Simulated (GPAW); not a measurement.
# Magnetic state of Au/1 ML Fe on Au(111), fcc site, 2 substrate layers from several starts

Does Au/1 ML Fe on Au(111), fcc site, 2 substrate layers prefer parallel or opposed moments, or none?

Method: revPBE; plane waves with GPAW's PAW setups, scalar-relativistic, in GPAW 26.7.0.

Report form: the programs' logs are mostly left out.

## Step 1: Set-up

The cell holds 4 atoms: 3 Au and 1 Fe. Cell: a = 2.878 Å, b = 2.878 Å, c = 20.604 Å, α = 90.0°, β = 90.0°, γ = 120.0°. pseudomorphic film on the substrate's lattice, hard-sphere layer spacings, unrelaxed, 14 A of vacuum. Vacuum lies along c.

## Step 2: Start 1: ferro +

The parallel start comes first: it fits the smallest cell, keeps the most symmetry and shows whether parallel moments form.

order1.py

```python
import json
import numpy as np
from ase import Atoms
from ase.parallel import paropen, parprint
from gpaw import GPAW

atoms = Atoms(['Au', 'Au', 'Fe', 'Au'],
    cell=[[2.877925, 0.0, 0.0],
         [-1.438962, 2.492356, 0.0],
         [0.0, 0.0, 20.603558]],
    scaled_positions=[[0.0, 0.0, 0.339747],
         [0.666667, 0.333333, 0.453796],
         [0.333333, 0.666667, 0.557025],
         [0.0, 0.0, 0.660253]],
    pbc=True,
    magmoms=[0.0, 0.0, 2.8, 0.0])
atoms.calc = GPAW(mode={'name': 'pw', 'ecut': 550},
    xc='revPBE',
    kpts={'size': (12, 12, 1), 'gamma': True},
    occupations={'name': 'marzari-vanderbilt', 'width': 0.1},
    convergence={'density': 0.0001, 'energy': 1e-05},
    maxiter=200,
    symmetry={'tolerance': 1e-4},
    txt='order1.txt')
e = atoms.get_potential_energy(force_consistent=True)
res = {'free_energy': e, 'energy_sigma0': atoms.get_potential_energy(), 'fermi_energy': atoms.calc.get_fermi_level()}
res['moments'] = atoms.get_magnetic_moments().tolist()
res['total'] = atoms.get_magnetic_moment()
parprint('site moments (muB):', np.round(res['moments'], 3))
parprint(f"total moment: {res['total']:.3f} muB")
parprint(f'free energy: {e:.6f} eV')
atoms.calc.write('order1.gpw')
with paropen('results.json', 'w') as f:
    json.dump(res, f)
```

On the command line:

```
OMP_NUM_THREADS=1 mpirun -n 4 gpaw python order1.py > order1.log
```

Wall time 36 s (4 MPI ranks of Arm Neoverse V1, shared host); peak memory 0.97 GiB.

Spin moment in the augmentation sphere by atom:

```tsv
atom	spin moment in the augmentation sphere (μB)
Au1	-0.01
Au2	0.03
Fe3	2.93
Au4	0.03
```

Numbers from this step:

```yaml
magnetization: 3.020 μB
final_state: ferromagnetic
```

After 16 cycles the largest moment stands at 2.93 μB.

## Step 3: Start 2: antiferro q=(0,1/2,0) +-

Another pattern of signs weighs the neighbour shells otherwise.

The cell is doubled to 8 atoms to hold this order. Its mesh is chosen so that both cells sample the same points.

order2.py

```python
import json
import numpy as np
from ase import Atoms
from ase.parallel import paropen, parprint
from gpaw import GPAW

atoms = Atoms(['Au', 'Au', 'Au', 'Au', 'Fe', 'Fe', 'Au', 'Au'],
    cell=[[2.877925, 0.0, 0.0],
         [-2.877924, 4.984712, 0.0],
         [0.0, 0.0, 20.603558]],
    scaled_positions=[[0.0, 0.0, 0.339747],
         [0.0, 0.5, 0.339747],
         [0.666667, 0.1666665, 0.453796],
         [0.666667, 0.6666665, 0.453796],
         [0.333333, 0.3333335, 0.557025],
         [0.333333, 0.8333335, 0.557025],
         [0.0, 0.0, 0.660253],
         [0.0, 0.5, 0.660253]],
    pbc=True,
    magmoms=[0.0, 0.0, 0.0, 0.0, 2.8, -2.8, 0.0, 0.0])
atoms.calc = GPAW(mode={'name': 'pw', 'ecut': 550},
    xc='revPBE',
    kpts={'size': (12, 6, 1), 'gamma': True},
    occupations={'name': 'marzari-vanderbilt', 'width': 0.1},
    convergence={'density': 0.0001, 'energy': 1e-05},
    maxiter=200,
    symmetry={'tolerance': 1e-4},
    txt='order2.txt')
e = atoms.get_potential_energy(force_consistent=True)
res = {'free_energy': e, 'energy_sigma0': atoms.get_potential_energy(), 'fermi_energy': atoms.calc.get_fermi_level()}
res['moments'] = atoms.get_magnetic_moments().tolist()
res['total'] = atoms.get_magnetic_moment()
parprint('site moments (muB):', np.round(res['moments'], 3))
parprint(f"total moment: {res['total']:.3f} muB")
parprint(f'free energy: {e:.6f} eV')
atoms.calc.write('order2.gpw')
with paropen('results.json', 'w') as f:
    json.dump(res, f)
```

On the command line:

```
OMP_NUM_THREADS=1 mpirun -n 4 gpaw python order2.py > order2.log
```

Run time: 6.1 min. Hardware: 4 MPI ranks; peak memory 2 GiB.

Spin moment in the augmentation sphere by atom:

```tsv
atom	spin moment in the augmentation sphere (μB)
Au1	0.01
Au2	-0.01
Au3	0.01
Au4	-0.01
Fe5	2.86
Fe6	-2.86
Au7	-0.01
Au8	0.01
```

This step gave:

- magnetization: 0 μB
- final state: antiferromagnetic

It lies 198 meV a seeded atom over the first start, and its largest moment is 2.86 μB against 2.93 μB.

## Step 4: Run 3 (no spin polarisation)

This run holds no moments, which gives a state to set the others against.

nospin.py

```python
import json
import numpy as np
from ase import Atoms
from ase.parallel import paropen, parprint
from gpaw import GPAW

atoms = Atoms(['Au', 'Au', 'Fe', 'Au'],
    cell=[[2.877925, 0.0, 0.0],
         [-1.438962, 2.492356, 0.0],
         [0.0, 0.0, 20.603558]],
    scaled_positions=[[0.0, 0.0, 0.339747],
         [0.666667, 0.333333, 0.453796],
         [0.333333, 0.666667, 0.557025],
         [0.0, 0.0, 0.660253]],
    pbc=True)
atoms.calc = GPAW(mode={'name': 'pw', 'ecut': 550},
    xc='revPBE',
    kpts={'size': (12, 12, 1), 'gamma': True},
    occupations={'name': 'marzari-vanderbilt', 'width': 0.1},
    convergence={'density': 0.0001, 'energy': 1e-05},
    maxiter=200,
    symmetry={'tolerance': 1e-4},
    txt='nospin.txt')
e = atoms.get_potential_energy(force_consistent=True)
res = {'free_energy': e, 'energy_sigma0': atoms.get_potential_energy(), 'fermi_energy': atoms.calc.get_fermi_level()}
parprint(f'free energy: {e:.6f} eV')
atoms.calc.write('nospin.gpw')
with paropen('results.json', 'w') as f:
    json.dump(res, f)
```

On the command line:

```
OMP_NUM_THREADS=1 mpirun -n 4 gpaw python nospin.py > nospin.log
```

Wall time 18 s (4 MPI ranks); peak memory 0.87 GiB.

Numbers from this step:

* final state: non-magnetic (no spin polarisation)

It lies 1111 meV a seeded atom over the first start.

## Step 5: An attempt with other settings

An input with a fault is tried, to see how the program answers.

run.py

```python
import json
import numpy as np
from ase import Atoms
from ase.parallel import paropen, parprint
from gpaw import GPAW

atoms = Atoms(['Au', 'Au', 'Fe', 'Au'],
    cell=[[2.877925, 0.0, 0.0],
         [-1.438962, 2.492356, 0.0],
         [0.0, 0.0, 20.603558]],
    scaled_positions=[[0.0, 0.0, 0.339747],
         [0.666667, 0.333333, 0.453796],
         [0.333333, 0.666667, 0.557025],
         [0.0, 0.0, 0.660253]],
    pbc=True,
    magmoms=[0.0, 0.0, 2.8, 0.0])
atoms.calc = GPAW(mode={'name': 'pw', 'ecut': 550},
    xc='revPBE',
    kpts={'size': (12, 12, 1), 'gamma': True},
    occupation={'name': 'marzari-vanderbilt', 'width': 0.1},
    convergence={'density': 0.0001, 'energy': 1e-05},
    maxiter=50,
    symmetry={'tolerance': 1e-4},
    txt='run.txt')
e = atoms.get_potential_energy(force_consistent=True)
res = {'free_energy': e, 'energy_sigma0': atoms.get_potential_energy(), 'fermi_energy': atoms.calc.get_fermi_level()}
res['moments'] = atoms.get_magnetic_moments().tolist()
res['total'] = atoms.get_magnetic_moment()
parprint('site moments (muB):', np.round(res['moments'], 3))
parprint(f"total moment: {res['total']:.3f} muB")
parprint(f'free energy: {e:.6f} eV')
atoms.calc.write('run.gpw')
with paropen('results.json', 'w') as f:
    json.dump(res, f)
```

On the command line:

```
OMP_NUM_THREADS=1 mpirun -n 4 gpaw python run.py > run.log
```

Run time: 12 s. Hardware: 4 MPI ranks; peak memory 0.49 GiB.

The run ended with an error.

The program's message: “TypeError: GPAW() got an unexpected keyword argument 'occupation'”

A key was misspelt on purpose.

The name must match the manual letter for letter.

## Step 6: Energies of the orders

These are free energies at a smearing of 0.1 eV, so its entropy term is in the differences. They are divided by the number of seeded atoms, so that cells of unlike size compare. Wavevectors q in the names are fractions of the reciprocal vectors of the first run's cell.

Orders:

```tsv
start	final state	typed order kept	energy over the lowest (meV a seeded atom)	largest site moment (μB)	net moment (μB a primitive cell)	mesh matched	CPU time (s)
ferro +	ferromagnetic	yes	0	2.926	3.02	yes	142
antiferro q=(0,1/2,0) +-	antiferromagnetic	yes	197.5	2.864	0	yes	1454
no spin polarisation	non-magnetic	-	1111	0	0	yes	71.58
```

## Step 7: Results

* lowest state found: ferromagnetic (typed ferro +)
* largest site moment: 2.93 μB
* next state: antiferromagnetic, 198 meV a seeded atom higher
* energy gained by spin polarisation: 1111 meV a seeded atom

In words: The lowest state found is ferromagnetic, reached from the start ferro +, with moments up to 2.93 μB. The next state costs 198 meV a seeded atom. This is the lowest of 3 finished starts, no proof of the ground state. The smearing is not Fermi–Dirac, so its width is no temperature.

[Logs and program files are shortened in this print: banners, set-up blocks, solver, clock and traceback lines can be left out without a mark of their own.]

[Logs are printed without paths, hosts, clocks, repeated set-up lines and the standing remarks that a program may print on its own settings, such as how far it seeks lower states.]

[Hosts, paths, dates, database ids (printed as entryN), source tags and the programs' standing remarks are cut or masked in the printed files.]

[Where a cell is said to come from a database of computed structures, the database is the Materials Project.]
